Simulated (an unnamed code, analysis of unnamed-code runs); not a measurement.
**A defect in a sheet: V_I-Ir_Hf in monolayer HfIN**

We look for the structure, spin, formation energy and gap states of neutral V_I-Ir_Hf in monolayer HfIN. Model: a cell of 54 host atoms with 1 I and 1 Hf taken out and 1 Ir put in.

Calculated with the unnamed code; plane-wave PAW DFT, PBE; supercells relaxed in a periodic cell with vacuum, the primitive cell and the final single points with the Coulomb interaction cut along the normal.

**1. The starting structure**

The cell holds 53 atoms: 17 Hf, 17 I, 18 N and 1 Ir. Cell: a = 11.140 Å, b = 11.140 Å, c = 41.000 Å, α = 90.0°, β = 90.0°, γ = 120.0°. It derives from HfIN (HfIN monolayer (from R-3m)), repeated 3×3×1. Vacuum lies along c. Nearest the centre at fractional (0.722, 0.611, 0.442): Ir43 at 1.53 Å, N30 at 2.38 Å, N53 at 2.38 Å, Hf25 at 3.04 Å, Hf49 at 3.04 Å, I46 at 3.05 Å, I16 at 3.05 Å, N47 at 3.41 Å.

Coordinates:

```xyz
53
Lattice="11.1396 0.0000 0.0000 -5.5698 9.6472 0.0000 0.0000 0.0000 41.0000" Properties=species:S:1:pos:R:3
Hf    0.0000    2.1438   19.2292
Hf    1.8566    1.0719   21.7708
I     0.0000    0.0000   23.9826
I     0.0000    0.0000   17.0174
N     0.0000    2.1438   21.3742
N     1.8566    1.0719   19.6258
Hf   -1.8566    5.3596   19.2292
Hf    0.0000    4.2877   21.7708
I    -1.8566    3.2157   23.9826
I    -1.8566    3.2157   17.0174
N    -1.8566    5.3596   21.3742
N     0.0000    4.2877   19.6258
Hf   -3.7132    8.5753   19.2292
Hf   -1.8566    7.5034   21.7708
I    -3.7132    6.4315   23.9826
I    -3.7132    6.4315   17.0174
N    -3.7132    8.5753   21.3742
N    -1.8566    7.5034   19.6258
Hf    3.7132    2.1438   19.2292
Hf    5.5698    1.0719   21.7708
I     3.7132    0.0000   23.9826
I     3.7132    0.0000   17.0174
N     3.7132    2.1438   21.3742
N     5.5698    1.0719   19.6258
Hf    1.8566    5.3596   19.2292
Hf    3.7132    4.2877   21.7708
I     1.8566    3.2157   23.9826
I     1.8566    3.2157   17.0174
N     1.8566    5.3596   21.3742
N     3.7132    4.2877   19.6258
Hf    0.0000    8.5753   19.2292
Hf    1.8566    7.5034   21.7708
I     0.0000    6.4315   23.9826
I     0.0000    6.4315   17.0174
N     0.0000    8.5753   21.3742
N     1.8566    7.5034   19.6258
Hf    7.4264    2.1438   19.2292
Hf    9.2830    1.0719   21.7708
I     7.4264    0.0000   23.9826
I     7.4264    0.0000   17.0174
N     7.4264    2.1438   21.3742
N     9.2830    1.0719   19.6258
Ir    5.5698    5.3596   19.2292
Hf    7.4264    4.2877   21.7708
I     5.5698    3.2157   23.9826
I     5.5698    3.2157   17.0174
N     5.5698    5.3596   21.3742
N     7.4264    4.2877   19.6258
Hf    3.7132    8.5753   19.2292
Hf    5.5698    7.5034   21.7708
I     3.7132    6.4315   23.9826
N     3.7132    8.5753   21.3742
N     5.5698    7.5034   19.6258
```

The cell's shortest repeat is 11.1 Å.

**2. The perfect sheet**

One layer is cut from the bulk crystal and relaxed, atoms and in-plane cell, with the Coulomb interaction cut along the normal so that the layer doesn't feel its images.

The input, cell/input.yaml:

```yaml
crystal:
  lattice:
    - [3.692761, 0.0, 0.0]
    - [-1.846381, 3.198025, 0.0]
    - [0.0, 0.0, 30.916836]
  atoms:
    - { symbol: Hf, position: [0.3333333, 0.6666667, 0.4592817] }
    - { symbol: Hf, position: [0.6666667, 0.3333333, 0.5407183] }
    - { symbol: I, position: [0.0, 0.0, 0.611862] }
    - { symbol: I, position: [0.0, 0.0, 0.388138] }
    - { symbol: "N", position: [0.3333333, 0.6666667, 0.5279489] }
    - { symbol: "N", position: [0.6666667, 0.3333333, 0.4720511] }
  periodic: [true, true, false]
basis:
  ecutwfc: 420
  xc_grid: 2
hamiltonian:
  xc: pbe
kpoints:
  mp_grid: { grid: [10, 10, 1] }
scf:
  occupations: { method: fermi_dirac, width: 0.02 }
  max_iter: 100
relax:
  f_tol: 0.005
  max_steps: 60
  cell: {}
output:
  forces: true
checkpoint:
  write: "../cell.run"
  compress: false
  write_wavefunctions: false
  write_every: 100000
```

On the command line:

```bash
$ dft run input.yaml --threads 8 --pin off --max-ram 13189MiB --backend cpu --events-out ev --progress --plain --runs-dir out
```

Numbers of over 12 decimals in the logs are rounded to 6 here.

Output:

```text
[... repeated set-up lines and file paths are left out, and long positions are rounded to six places ...]
Warning: crystal.periodic: the lattice vector that does not repeat stood 0.000° off the slab's normal, 30.917 Å along it as the deck builds it. [...]
crystal.periodic: the lattice vector that does not repeat stood 0.000° off the slab's normal, 30.917 Å along it as the deck builds it. [...]
Engine: dft, aarch64-unknown-linux-gnu
Pseudopotentials: kind: paw
Pseudopotential: Hf, paw, valence charge 26, recommended cutoff 420 eV (normal), Hf.paw
Pseudopotential: I, paw, valence charge 17, recommended cutoff 420 eV (normal), I.paw
Pseudopotential: N, paw, valence charge 5, recommended cutoff 420 eV (normal), N.paw
Functional definition: PBE
  parameter kappa = 0.804
  parameter beta = 0.066725
  exchange = pbe_x(kappa = kappa, mu = beta*pi^2/3)
  correlation = pbe_c(beta = beta)
Crystal: 6 atoms, lattice volume = 444.436 Å³
Basis set: ecut = 420 eV, 8705 PW (Γ), exchange–correlation on 50×50×512 points (8 copies of the dense FFT grid, shifted against one another)
Bands: 58, of which v1, the nominal top of the filled ones, is band 48 counted from 1 (47 counted from 0)
Symmetry: 12 space group operations
Space group: P-3m1 (ITA 164), of the structure as read, at distance tolerance 7.6e-5 Å
k-points: 14 of 100
Non-local potential: Hf, projectors of the file, l = 0: 3, l = 1: 2, l = 2: 2, l = 3: 3
Non-local potential: I, projectors of the file, l = 0: 2, l = 1: 2, l = 2: 2, l = 3: 2
Non-local potential: N, projectors of the file, l = 0: 2, l = 1: 2, l = 2: 1
PAW form: soft (Blöchl's): semilocal exchange-correlation on the pseudo side does not see the compensation charge
PAW one-centre angular grid: Hf, 590 points (default); XC on 64 Gauss nodes
PAW one-centre angular grid: I, 590 points (default); XC on 64 Gauss nodes
PAW one-centre angular grid: N, 110 points (default); XC on 64 Gauss nodes
Initial density: superposition of atomic densities (neutral atoms: chi_scale 0, normalization atom), corrected by the library's trained network
Initial wavefunctions: pseudopotential atomic-orbital guess
Functional: x = pbe(κ = 0.804, μ = 0.219515), c = pbe(β = 0.066725)
SCF iter   1: F=—  HF=-47244.750137 eV  |F-HF|=—  |Δ(HF+E_count)|=         —  Δρ=1.55e-3  dr2=5.22e-2  ethr=1.77e-3  ⟨swp⟩=13.0  Hψ=5047  notcnv=0  defer=4
preconditioner: auto → Resta (q_TF=auto, 2.113 Å⁻¹)  ε∞=2.1  [insulator: Δε(μ)=0.919 eV  Ē_g=12.739 eV  σ=0.020 eV  W_gap=1.00  n_scr=78 (ndim 8)  ℏωp=13.6 eV  f_vac=0.721  D(μ)=0.00/eV (n_scr^D=0)  ε∞_Penn≈2.1  vacuum switching on, ρ_ref=1.2e-2 e/Å³]
[...]
relax step   5: F+E_penalty+E_count = -47244.75758488 eV  Δ(F+E_penalty+E_count) = -1.578e-4 eV  max|allowed force component| = 6.163e-3 eV/Å  Δτ_max = 0.0022 Å  P = -0.006 N/m  Ω = 449.429 Å³  energy of the carried Pulay correction = -1.712e-3 eV  fix = [c, alpha, beta]  reactions: c -0.000 N/m  (5 SCF iters, dr2 threshold 1.83e-7 eV, accepted)
[...]
relax step   7: F+E_penalty+E_count = -47244.75945896 eV  Δ(F+E_penalty+E_count) = -1.852e-3 eV  max|allowed force component| = 1.080e-3 eV/Å  Δτ_max = 0.0000 Å  P = +0.022 N/m  Ω = 449.373 Å³  fix = [c, alpha, beta]  reactions: c +0.000 N/m  stress off target by 2.21e-2 N/m on what of the cell is left free  SCF on the basis re-selected at this cell (its energy is not comparable with the rows above)  (8 SCF iters)
basis re-selected at this cell: Δ(F+E_penalty+E_count) = -1.852e-3 eV, ΔP = +0.023 N/m vs the last step (what re-selecting the basis moved, of the pressure what is left beyond the Pulay correction that the steps carried, after the strain that the cell walked [...]
SCF converged after 8 iterations
Free energy (F): -47244.759459 eV
Harris-Foulkes:  -47244.759459 eV  (|F-HF|=4.50e-9)
Internal energy: -47244.759459 eV  (E = F + TS)
E sigma→0 (E₀):  -47244.759459 eV
Fermi energy:    -4.544321 eV
--- Per-component energies (eV) ---
  E_band       = -2512.746029
  E_kinetic    = 1480.998792
  E_local      = -484549.141242  (includes V_loc(G=0)·N_el)
  E_nonlocal   = -2577.873415
  E_hartree    = 241048.024895
  E_xc         = -976.426519
  E_vxc        = -942.571089  (∫ρ·V_xc dr)
  E_paw        = -23740.098063  (= ΣΔE_a)
  E_vpaw       = 1979.791287  (= ΣTr[D̂ρ^β])
  E_aug_tail   = 0.000193  (compensation charges beyond the density's cutoff)
  E_ewald      = 222069.755900
  E_smearing   = -0.000000  (= −TS)
  E_closure    = -0.000000  (closes the sum)
  Σ components = -47244.759459   (vs F -47244.759459, Δ=0.00e0)
--- Forces (eV/Å), atoms counted from 1 ---
  atom   1  Hf    -0.00000000     0.00000000     0.00098452
  atom   2  Hf     0.00000000    -0.00000000    -0.00098452
  atom   3  I      0.00000000    -0.00000000     0.00009297
  atom   4  I     -0.00000000     0.00000000    -0.00009297
  atom   5  N     -0.00000000     0.00000000    -0.00107974
  atom   6  N      0.00000000    -0.00000000     0.00107974
  max |Σ_I F_I| component: 5.55e-17 eV/Å
--- 2D stress c σ (N/m, compression-positive) ---
        0.022141       0.000000       0.000000
        0.000000       0.022141      -0.000000
        0.000000      -0.000000       0.000000
  P = ½ c Tr σ = 0.0221 N/m
--- Relaxed structure (6 steps of the walk, 6 accepted, 1 SCFs on fresh bases) ---
  F+E_penalty+E_count = -47244.75945896 eV   max|allowed force component| = 1.080e-3 eV/Å   (the final SCF, on the basis selected at the relaxed cell)
  cell:  # Å, volume = 449.3734 Å³
    - [3.713215, 2.9027405009681083e-7, 0]
    - [-1.856608, 3.215738, 0]
    - [0, 0, 37.633676434528]
  atoms:
    - { symbol: Hf, position: [0.333333, 0.666667, 0.376993] }
    - { symbol: Hf, position: [0.666667, 0.333333, 0.444527] }
    - { symbol: I, position: [0, -4.848750159738144e-19, 0.503300] }
    - { symbol: I, position: [0, 4.848750159738146e-19, 0.318221] }
    - { symbol: N, position: [0.333333, 0.666667, 0.433990] }
    - { symbol: N, position: [0.666667, 0.333333, 0.387531] }
```

Wall time 32 s (8 threads of Arm Neoverse N1, shared host); peak memory 1.5 GiB.

The in-plane vectors went from 3.693 and 3.693 Å, as in the bulk, to 3.713 and 3.713 Å; the layer is 6.97 Å thick between its outer atoms.

**3. Does the sheet stay flat and symmetric?**

The defect-free supercell is relaxed from atoms displaced by 0.08 Å at random. A buckling or a charge-density wave of the sheet itself would otherwise be counted to the defect.

The input, pristine.relax/input.yaml:

```yaml
crystal:
  lattice:
    - [11.1396437376, 8.708e-07, 0.0]
    - [-5.569822623, 9.6472140305, 0.0]
    - [0.0, 0.0, 19.0]
  atoms:
    - { symbol: Hf, position: [0.1111111111, 0.2222222222, 0.4331169992] }
    - { symbol: Hf, position: [0.2222222222, 0.1111111111, 0.5668830008] }
    - { symbol: I, position: [0.0, 0.0, 0.683295293] }
    - { symbol: I, position: [0.0, 0.0, 0.316704707] }
    - { symbol: "N", position: [0.1111111111, 0.2222222222, 0.5460111483] }
    - { symbol: "N", position: [0.2222222222, 0.1111111111, 0.4539888517] }
    - { symbol: Hf, position: [0.1111111111, 0.5555555556, 0.4331169992] }
    - { symbol: Hf, position: [0.2222222222, 0.4444444444, 0.5668830008] }
    - { symbol: I, position: [0.0, 0.3333333333, 0.683295293] }
    - { symbol: I, position: [0.0, 0.3333333333, 0.316704707] }
    - { symbol: "N", position: [0.1111111111, 0.5555555556, 0.5460111483] }
    - { symbol: "N", position: [0.2222222222, 0.4444444444, 0.4539888517] }
    - { symbol: Hf, position: [0.1111111111, 0.8888888889, 0.4331169992] }
    - { symbol: Hf, position: [0.2222222222, 0.7777777778, 0.5668830008] }
    - { symbol: I, position: [0.0, 0.6666666667, 0.683295293] }
    - { symbol: I, position: [0.0, 0.6666666667, 0.316704707] }
    - { symbol: "N", position: [0.1111111111, 0.8888888889, 0.5460111483] }
    - { symbol: "N", position: [0.2222222222, 0.7777777778, 0.4539888517] }
    - { symbol: Hf, position: [0.4444444444, 0.2222222222, 0.4331169992] }
    - { symbol: Hf, position: [0.5555555556, 0.1111111111, 0.5668830008] }
    - { symbol: I, position: [0.3333333333, 0.0, 0.683295293] }
    - { symbol: I, position: [0.3333333333, 0.0, 0.316704707] }
    - { symbol: "N", position: [0.4444444444, 0.2222222222, 0.5460111483] }
    - { symbol: "N", position: [0.5555555556, 0.1111111111, 0.4539888517] }
    - { symbol: Hf, position: [0.4444444444, 0.5555555556, 0.4331169992] }
    - { symbol: Hf, position: [0.5555555556, 0.4444444444, 0.5668830008] }
    - { symbol: I, position: [0.3333333333, 0.3333333333, 0.683295293] }
    - { symbol: I, position: [0.3333333333, 0.3333333333, 0.316704707] }
    - { symbol: "N", position: [0.4444444444, 0.5555555556, 0.5460111483] }
    - { symbol: "N", position: [0.5555555556, 0.4444444444, 0.4539888517] }
    - { symbol: Hf, position: [0.4444444444, 0.8888888889, 0.4331169992] }
    - { symbol: Hf, position: [0.5555555556, 0.7777777778, 0.5668830008] }
    - { symbol: I, position: [0.3333333333, 0.6666666667, 0.683295293] }
    - { symbol: I, position: [0.3333333333, 0.6666666667, 0.316704707] }
    - { symbol: "N", position: [0.4444444444, 0.8888888889, 0.5460111483] }
    - { symbol: "N", position: [0.5555555556, 0.7777777778, 0.4539888517] }
    - { symbol: Hf, position: [0.7777777778, 0.2222222222, 0.4331169992] }
    - { symbol: Hf, position: [0.8888888889, 0.1111111111, 0.5668830008] }
    - { symbol: I, position: [0.6666666667, 0.0, 0.683295293] }
    - { symbol: I, position: [0.6666666667, 0.0, 0.316704707] }
    - { symbol: "N", position: [0.7777777778, 0.2222222222, 0.5460111483] }
    - { symbol: "N", position: [0.8888888889, 0.1111111111, 0.4539888517] }
    - { symbol: Hf, position: [0.7777777778, 0.5555555556, 0.4331169992] }
    - { symbol: Hf, position: [0.8888888889, 0.4444444444, 0.5668830008] }
    - { symbol: I, position: [0.6666666667, 0.3333333333, 0.683295293] }
    - { symbol: I, position: [0.6666666667, 0.3333333333, 0.316704707] }
    - { symbol: "N", position: [0.7777777778, 0.5555555556, 0.5460111483] }
    - { symbol: "N", position: [0.8888888889, 0.4444444444, 0.4539888517] }
    - { symbol: Hf, position: [0.7777777778, 0.8888888889, 0.4331169992] }
    - { symbol: Hf, position: [0.8888888889, 0.7777777778, 0.5668830008] }
    - { symbol: I, position: [0.6666666667, 0.6666666667, 0.683295293] }
    - { symbol: I, position: [0.6666666667, 0.6666666667, 0.316704707] }
    - { symbol: "N", position: [0.7777777778, 0.8888888889, 0.5460111483] }
    - { symbol: "N", position: [0.8888888889, 0.7777777778, 0.4539888517] }
basis:
  ecutwfc: 420
  xc_grid: 2
hamiltonian:
  xc: pbe
kpoints:
  mp_grid: { grid: [2, 2, 1] }
scf:
  occupations: { method: fermi_dirac, width: 0.01 }
  max_iter: 100
output:
  forces: true
relax:
  f_tol: 0.015
  max_steps: 100
  random_displacement: { amplitude: 0.08, seed: 6048 }
```

Output:

```text
[...]
Crystal: 54 atoms, lattice volume = 2041.864 Å³
Basis set: ecut = 420 eV, 39921 PW (Γ), exchange–correlation on 150×150×256 points (8 copies of the dense FFT grid, shifted against one another)
Bands: 519, of which v1, the nominal top of the filled ones, is band 432 counted from 1 (431 counted from 0)
Symmetry: 1 space group operations
k-points: 4
[...]
SCF iter   1: F=—  HF=-425200.829797 eV  |F-HF|=—  |Δ(HF+E_count)|=         —  Δρ=2.23e-3  dr2=5.96e-1  ethr=1.77e-3  ⟨swp⟩=7.0  Hψ=8677  notcnv=0
[...]
SCF iter   7: F=-425200.816650 eV  HF=-425200.816645 eV  |F-HF|=4.97e-6  |Δ(HF+E_count)|=   1.04e-5  Δρ=1.58e-5  dr2=5.17e-6  ethr=6.51e-10  ⟨swp⟩=3.0  Hψ=8061  notcnv=0
SCF 1 converged in 7 iterations: F = -425200.816650 eV  dr2 = 5.17e-6
[...]
- { symbol: N, position: [0.222620, 0.779084, 0.454115] }
    - { symbol: Hf, position: [0.444836, 0.223522, 0.433267] }
    - { symbol: Hf, position: [0.555947, 0.112407, 0.566999] }
    - { symbol: I, position: [0.333720, 0.001297, 0.683398] }
    - { symbol: I, position: [0.333722, 0.001308, 0.316872] }
    - { symbol: N, position: [0.444826, 0.223522, 0.546159] }
    - { symbol: N, position: [0.555942, 0.112419, 0.454110] }
[...]
- { symbol: Hf, position: [0.778163, 0.556856, 0.433266] }
    - { symbol: Hf, position: [0.889271, 0.445743, 0.567001] }
    - { symbol: I, position: [0.667059, 0.334629, 0.683391] }
    - { symbol: I, position: [0.667047, 0.334639, 0.316867] }
    - { symbol: N, position: [0.778172, 0.556864, 0.546160] }
    - { symbol: N, position: [0.889261, 0.445732, 0.454111] }
    - { symbol: Hf, position: [0.778163, 0.890185, 0.433265] }
    - { symbol: Hf, position: [0.889271, 0.779079, 0.567001] }
    - { symbol: I, position: [0.667042, 0.667960, 0.683395] }
    - { symbol: I, position: [0.667062, 0.667976, 0.316870] }
    - { symbol: N, position: [0.778152, 0.890193, 0.546156] }
    - { symbol: N, position: [0.889272, 0.779087, 0.454113] }
[key lines of the parts left out:]
SCF converged after 7 iterations
Free energy (F): -425202.809514 eV
Fermi energy:    5.108180 eV
```

Run time: 6.9 min. Hardware: 8 threads; peak memory 9.1 GiB; 53 min of CPU time.

A first try of the k-points missed the dense mesh's energy by 32 meV an atom, so the mesh was refined. At a 2×2×1 Γ-centred mesh the symmetric supercell lies within 1 meV an atom of the primitive cell's dense mesh.

It returns to the energy of the symmetric cell, so the symmetric sheet is kept as the host.

**4. Band edges against the vacuum level**

With the interaction cut along the normal, the potential far from the sheet is the zero of energy, so band edges and defect states of different cells share one scale, as long as a cell has no dipole along the normal.

The input, host/input.yaml:

```yaml
crystal:
  lattice:
    - [3.7132145792, 2.903e-07, 0.0]
    - [-1.856607541, 3.2157380102, 0.0]
    - [0.0, 0.0, 41.0]
  atoms:
    - { symbol: Hf, position: [0.3333333333, 0.6666666667, 0.4690054386] }
    - { symbol: Hf, position: [0.6666666667, 0.3333333333, 0.5309945614] }
    - { symbol: I, position: [0.0, 0.0, 0.5849417211] }
    - { symbol: I, position: [0.0, 0.0, 0.4150582789] }
    - { symbol: "N", position: [0.3333333333, 0.6666666667, 0.5213222394] }
    - { symbol: "N", position: [0.6666666667, 0.3333333333, 0.4786777606] }
  periodic: [true, true, false]
basis:
  ecutwfc: 420
  xc_grid: 2
hamiltonian:
  xc: pbe
kpoints:
  mp_grid: { grid: [6, 6, 1] }
  band_path: { path: [VBM, CBM], npoints: 1 }
scf:
  occupations: { method: fixed }
  max_iter: 100
output:
  forces: true
  eigenvalues: true
  write_potential: true
  volumetric_format: npy
```

Output:

```text
[...]
Crystal: 6 atoms, lattice volume = 489.570 Å³
Basis set: ecut = 420 eV, 9593 PW (Γ), exchange–correlation on 50×50×576 points (8 copies of the dense FFT grid, shifted against one another)
Bands: 58, of which v1, the nominal top of the filled ones, is band 48 counted from 1 (47 counted from 0)
Symmetry: 12 space group operations
[...]
k-points: 7 of 36
[...]
SCF iter   1: F=—  HF=-47244.763163 eV  |F-HF|=—  |Δ(HF+E_count)|=         —  Δρ=1.44e-3  dr2=5.66e-2  ethr=1.77e-3  ⟨swp⟩=7.3  Hψ=1861  notcnv=0  defer=51
[...]
SCF iter  10: F=-47244.756507 eV  HF=-47244.756507 eV  |F-HF|=8.22e-10  |Δ(HF+E_count)|=   5.32e-8  Δρ=3.31e-7  dr2=5.43e-10  ethr=7.08e-12  ⟨swp⟩=12.0  Hψ=3121  notcnv=0
SCF 1 converged in 10 iterations: F = -47244.756507 eV  dr2 = 5.43e-10
[...]
NSCF: frozen V_eff on 7 k-points
[...]
SCF converged after 10 iterations
an eigenvalue changed by more than its tolerance at an iteration that met the thresholds in force, so the SCF went on 1 time: the last check found none over its tolerance
Free energy (F): -47244.756507 eV
[...]
Internal energy: -47244.756507 eV  (E = F + TS)
E sigma→0 (E₀):  -47244.756507 eV
Fermi energy:    -5.076215 eV
[...]
--- Forces (eV/Å), atoms counted from 1 ---
  atom   1  Hf     0.00000000    -0.00000000     0.00387019
  atom   2  Hf    -0.00000000     0.00000000    -0.00387019
  atom   3  I     -0.00000000     0.00000000    -0.00212969
  atom   4  I      0.00000000    -0.00000000     0.00212969
  atom   5  N      0.00000000    -0.00000000     0.00581849
  atom   6  N     -0.00000000     0.00000000    -0.00581849
  max |Σ_I F_I| component: 1.49e-16 eV/Å
--- Band table (eV; the first three rows and the last of 7) ---
[...]
[... further k-points left out ...]
  ° read free of the cell's end (the report's vacuum.weakly_bound_levels)
```

Wall time 10 s (8 threads); peak memory 1.3 GiB; 71 s of CPU time.

Reading the cycles: dr2 is the Hartree energy of the density residual (eV), the measure of convergence; HF is the Harris–Foulkes estimate of the energy, which meets the free energy F at convergence.

The band edges were searched for over the zone, on the density of this mesh. The valence top lies 5.08 eV and the conduction bottom 4.06 eV below the vacuum level: a gap of 1.02 eV.

(Continued in part 2 of 3.)

[Logs are printed without paths, hosts, clocks, repeated set-up lines and the standing remarks that a program may print on its own settings, such as how far it seeks lower states.]

[Hosts, paths, dates, database ids (printed as entryN), source tags and the programs' standing remarks are cut or masked in the printed files.]

[Maps of the electrostatic potential energy from the unnamed code leave out the sawtooth potential of an applied field or a dipole correction, so their vacuum need not be flat.]
